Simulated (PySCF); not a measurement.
Gas-phase reaction: (CH3)2SiH2 + 2 C2H2 (acetylene) → SiH4 + 2 C3H4 (allene)

Computed with PySCF and rigid-rotor harmonic-oscillator thermochemistry at 1 bar. † marks an energy on the PBE0/def2-TZVP geometry and frequencies; other levels use their own. MP2 and CCSD(T) freeze the core. All species are closed-shell singlets. MP2 isn't extrapolated to the basis-set limit. CCSD(T) isn't extrapolated to the basis-set limit.

```
level               ΔH°(298 K), kJ
------------------  --------------
CCSD(T)/def2-SVP†               10
HF/def2-TZVP†                  [?]
M06-2X/def2-TZVP†              [?]
MP2/def2-TZVPP†                 63
PBE/def2-TZVP†                 -20
PBE0/def2-TZVP                  -6
r2SCAN/def2-TZVP†              [?]
LDA/def2-TZVP†                 -30
ωB97M-V/def2-TZVP†             [?]
```

Question: What belongs in the gaps?

Answer: 
- HF/def2-TZVP†, ΔH°(298 K), kJ: 20
- M06-2X/def2-TZVP†, ΔH°(298 K), kJ: 24
- r2SCAN/def2-TZVP†, ΔH°(298 K), kJ: -5
- ωB97M-V/def2-TZVP†, ΔH°(298 K), kJ: 21
